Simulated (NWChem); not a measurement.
```csv
,SMILES,formula,geometry optimised at
A,C[O][CdH],CH4CdO,PBE0/def2-SVP
B,[CH3][Hf]([CH3])=[S],C2H6HfS,PBE0/def2-SVP
C,[NH3]->[Au][F],AuNH3F,PBE0/def2-SVP
D,[V](=[NH])([F])([F])[NH2],VN2H3F2,PBE-D3(BJ)/def2-SVP
```

Question: Rank by dipole moment, lowest first, as NWChem gives it at M06-2X/def2-SVP; def2 core potentials past Kr. Flexible species stand in one conformer each, which need not be the lowest.

Answer: A (1.37 D), D (3.40 D), B (6.17 D), C (8.81 D)
